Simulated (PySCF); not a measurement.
Gas-phase reaction: S₆ + 6 CS = 6 CS₂

Energies from PySCF (xtb for GFN2), thermal terms from the rigid-rotor harmonic-oscillator model, ideal gas at 1 bar. 6-31G* has spherical d functions here. All species are closed-shell singlets. B3LYP is the form with VWN-RPA correlation. The harmonic model lacks anharmonicity and excited electronic states, which grow with temperature; levels with a mode under 35 cm⁻¹ are left out.

ΔH° and ΔS° at 298 K: B3LYP/6-31G* -1375 kJ, -197 J/K; GFN2-xTB -1230 kJ, -179 J/K; HF/6-31G* -1116 kJ, -191 J/K.

### Question
With the heat capacities included, give log10 K (1 bar) at 800, 1000, 1200, 1800, 2500 K from B3LYP/6-31G*, GFN2-xTB, HF/6-31G*.

### Answer
```json
[
 {"T (K)": "800", "B3LYP/6-31G*": "79.2", "GFN2-xTB": "70.9", "HF/6-31G*": "62.7"},
 {"T (K)": "1000", "B3LYP/6-31G*": "61.3", "GFN2-xTB": "54.8", "HF/6-31G*": "48.1"},
 {"T (K)": "1200", "B3LYP/6-31G*": "49.3", "GFN2-xTB": "44.1", "HF/6-31G*": "38.4"},
 {"T (K)": "1800", "B3LYP/6-31G*": "29.4", "GFN2-xTB": "26.4", "HF/6-31G*": "22.3"},
 {"T (K)": "2500", "B3LYP/6-31G*": "18.3", "GFN2-xTB": "16.5", "HF/6-31G*": "13.4"}
]
```
